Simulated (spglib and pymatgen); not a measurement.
# Sc2BeB2Ir5: one structure

A powder of Sc$_{2}$BeB$_{2}$Ir$_{5}$ is tetragonal.

Simulated powder pattern, Fe Kα, λ = 1.93735 Å (kinematic, ideal powder, no thermal factors, no anomalous dispersion; the 18 strongest lines at most, above 1 %, up to 2θ = 90°):

```
2θ (°)  I/Imax (%)
------  ----------
26.88           29
34.19           15
38.02          100
38.37           69
44.01           51
47.18           40
50.74           87
52.05           19
52.33           22
55.13           87
55.39           30
59.54           56
63.76           18
65.13           48
69.16           26
81.31           21
82.19           13
88.40           17
```

Task: Index the lines and give the lattice centring and cell parameters.

Result: Centring P, a = b = 9.3208 Å, c = 2.9736 Å, α = β = γ = 90.00°. Lines: 26.88° (210), 34.19° (220), 38.02° (001), 38.37° (310), 44.01° (320), 47.18° (211), 50.74° (410), 52.05° (221), 52.33° (330), 55.13° (311), 55.39° (420), 59.54° (321), 63.76° (401), 65.13° (411), 69.16° (421), 81.31° (002), 82.19° (620), 88.40° (630). The structure behind the pattern has space group P4/mbm (No. 127); the lines alone need not fix it.

Coordinates from mp-1208984 of the Materials Project (computed, not measured). By spglib and pymatgen, symprec 0.01 Å.
